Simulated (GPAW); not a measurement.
# A self-consistent single point of Lu2AlSi2 (P1, 5 atoms in the cell) with GPAW

Level of theory: LDA (Perdew-Wang 92), GPAW PAW datasets LDA (gpaw-data 1.0.1) (plane waves; GPAW).

This input was run:

```python
from ase import Atoms
from ase.units import GPa
from gpaw import GPAW

atoms = Atoms(['Lu', 'Lu', 'Al', 'Si', 'Si'],
              cell=[[-2.011975, 2.790075, 4.217170],
                    [2.011975, -2.790075, 4.217170],
                    [2.011975, 2.790075, -4.217170]],
              scaled_positions=[[0.688580, 0.195893, 0.491755],
                                [0.289783, 0.822966, 0.515100],
                                [0.001825, -0.019223, -0.007703],
                                [0.290334, 0.497875, 0.787911],
                                [0.729477, 0.502490, 0.212938]],
              pbc=True)

calc = GPAW(mode={'name': 'pw', 'ecut': 800},
            xc='LDA',
            kpts={'size': (4, 5, 5), 'gamma': True},
            occupations={'name': 'methfessel-paxton', 'width': 0.05, 'order': 0},
            nbands=-9,
            convergence={'density': 1e-05},
            symmetry={'symmorphic': False, 'tolerance': 0.0005},
            maxiter=120)

atoms.calc = calc

energy = atoms.get_potential_energy()
print('Energy (eV):', round(energy, 6))
forces = atoms.get_forces()
print('Forces (eV/Ang):')
print(forces.round(5))
stress = atoms.get_stress()
print('Stress (GPa, Voigt):', (stress / GPa).round(4))
```

Output, abridged:

```
Input parameters:
  convergence: {density: 1e-05}
  kpts: {gamma: True,
         size: (4, 5, 5)}
  maxiter: 120
  mode: {ecut: 800,
         name: pw}
  nbands: -9
  occupations: {name: methfessel-paxton,
                order: 0,
                width: 0.05}
  symmetry: {symmorphic: False,
             tolerance: 0.0005}

species:
  Lu:
    name: Lutetium
    Z: 71.0
    valence: 25
    core: 46
    charge: 0.0
    file: Lu.LDA.gz

    # Using partial waves for Lu as LCAO basis

  Al:
    name: Aluminium
    Z: 13.0
    valence: 3
    core: 10
    charge: 0.0
    file: Al.LDA.gz

    # Using partial waves for Al as LCAO basis

  Si:
    name: Silicon
    Z: 14.0
    valence: 4
    core: 10
    charge: 0.0
    file: Si.LDA.gz

    # Using partial waves for Si as LCAO basis

Reference energy: -814390.165823  # eV

Spin-paired calculation

Convergence criteria:
 Maximum [total energy] change in last 3 cyles: 0.0005 eV / valence electron
 Maximum integral of absolute [dens]ity change: 1e-05 electrons / valence electron
 Maximum integral of absolute [eigenst]ate change: 4e-08 eV^2 / valence electron
 Maximum number of scf [iter]ations: 120

Symmetries present (total): 1
Symmetries with fractional translations: 0
100 k-points: 4 x 5 x 5 Monkhorst-Pack grid + [1/8,0.000000,0.000000]
51 k-points in the irreducible part of the Brillouin zone
       k-points in crystal coordinates                weights
   0:     0.00000000    0.00000000    0.00000000          1/100
   1:     0.00000000    0.00000000    0.20000000          2/100
   2:     0.00000000    0.00000000    0.40000000          2/100
   [... 7 lines left out ...]
          ...
  50:     0.50000000    0.40000000    0.40000000          2/100

Wave functions: Plane wave expansion
  Cutoff energy: 800.000 eV
  Number of coefficients (min, max): 4844, 4887
  Pulay-stress correction: 0.000000 eV/Ang^3 (de/decut=0.000000)

Occupation numbers: Methfessel-Paxton:
  width: 0.0500  # eV
  order: 0

Eigensolver

Densities:
  Coarse grid: 36*36*36 grid
  Fine grid: 72*72*72 grid
  Total Charge: 0.000000

Density mixing:
  Method: separate
  Backend: pulay
  Linear mixing parameter: 0.05
  old densities: 5
  Damping of long wavelength oscillations: 50

Hamiltonian:
  XC and Coulomb potentials evaluated on a 72*72*72 grid
  External potential:
    NoExternalPotential

Number of atoms: 5
Number of atomic orbitals: 52
Number of bands in calculation: 39
Number of valence electrons: 61
Bands to converge: occupied

Density initialized from atomic densities
  39 bands from LCAO basis set

Atomic positions and initial magnetic moments

Positions:
   0 Lu    -0.001875    2.746667    1.656159    ( 0.0000,  0.0000,  0.0000)
   1 Lu     2.109119   -0.050453    2.520387    ( 0.0000,  0.0000,  0.0000)
   2 Al    -0.057846    0.037234   -0.040885    ( 0.0000,  0.0000,  0.0000)
   3 Si     2.002825    1.619276    0.001257    ( 0.0000,  0.0000,  0.0000)
   4 Si    -0.028266    1.227424    4.297419    ( 0.0000,  0.0000,  0.0000)

Unit cell:
           periodic     x           y           z      points  spacing
  1. axis:    yes   -2.011975    2.790075    4.217170    36     0.1293
  2. axis:    yes    2.011975   -2.790075    4.217170    36     0.1009
  3. axis:    yes    2.011975    2.790075   -4.217170    36     0.0907

  Lengths:   5.442158   5.442158   5.442158
  Angles:  136.605559 118.315243  78.406677

Effective grid spacing dv^(1/3) = 0.1266

     iter     time        total  log10-change:
                         energy   eigst   dens
iter:   1 --:--:--   -29.657930
iter:   2 --:--:--   -29.469854   -1.36  -1.42
iter:   3 --:--:--   -28.982514   -0.97  -1.45
iter:   4 --:--:--   -28.874755   -2.62  -1.73
iter:   5 --:--:--   -29.024936   -1.80  -1.73
iter:   6 --:--:--   -28.875604   -1.91  -2.08
iter:   7 --:--:--   -28.873711   -3.06  -2.53
iter:   8 --:--:--   -28.872414c  -4.42  -2.88
iter:   9 --:--:--   -28.871044c  -3.61  -2.99
iter:  10 --:--:--   -28.870943c  -5.19  -3.30
iter:  11 --:--:--   -28.870916c  -6.09  -3.50
iter:  12 --:--:--   -28.870878c  -4.96  -3.58
iter:  13 --:--:--   -28.870871c  -6.22  -3.65
iter:  14 --:--:--   -28.870870c  -6.06  -3.69
iter:  15 --:--:--   -28.870873c  -6.81  -3.80
iter:  16 --:--:--   -28.870863c  -6.22  -3.85
iter:  17 --:--:--   -28.870863c  -7.62c -4.24
iter:  18 --:--:--   -28.870865c  -6.54  -4.26
iter:  19 --:--:--   -28.870863c  -7.38  -4.33
iter:  20 --:--:--   -28.870863c  -7.24  -4.41
iter:  21 --:--:--   -28.870863c  -8.30c -4.57
iter:  22 --:--:--   -28.870863c  -7.08  -4.64
iter:  23 --:--:--   -28.870863c  -8.27c -5.43c

Converged after 23 iterations.

Dipole moment: (1.262348, -1.088025, 1.210553) |e|*Ang

Energy contributions relative to reference atoms: (reference = -814390.165823)

Kinetic:         +5.493535
Potential:       +0.873888
External:        +0.000000
XC:             -35.044161
Entropy (-ST):   -0.003638
Local:           -0.192306
SIC:             +0.000000
--------------------------
Free energy:    -28.872682
Extrapolated:   -28.870863

Showing only first 2 kpts
 Kpt  Band  Eigenvalues  Occupancy
  0    28      7.46568    2.00000
  0    29      7.88938    2.00000
  0    30      7.92363    2.00000
  0    31      9.68322    0.00000

  1    28      6.76101    2.00000
  1    29      7.91139    2.00000
  1    30      8.22377    2.00000
  1    31     10.21644    0.00000

Fermi level: 8.64811

No gap
No difference between direct/indirect transitions
Energy (eV): -28.870863

Forces in eV/Ang:
  0 Lu    0.01865    0.09481    1.21060
  1 Lu   -0.79416    0.48507   -0.59587
  2 Al    0.41981   -0.24149    0.02866
  3 Si    0.11678   -0.26008   -0.04413
  4 Si    0.23819   -0.07770   -0.59867

Stress tensor:
     0.020758     0.001725    -0.003127
     0.001725     0.021356     0.001557
    -0.003127     0.001557     0.032995
Stress (GPa, Voigt): [ 3.3258  3.4215  5.2865  0.2495 -0.501   0.2764]
```

The run converged in 23 iterations. GPAW prints stress with tension positive.

The starting cell comes from a database of computed structures (which also holds hypothetical and non-ambient phases and stackings), without a prior relaxation at this level. Its atoms were displaced at random from the sites of space group no. 71. Spin-orbit coupling is off. With a pressure of about -4 GPa the cell is away from its equilibrium volume at this level. Forces in this geometry exceed 1 eV/Å.

Cost on one core of a shared machine: roughly 3 min.
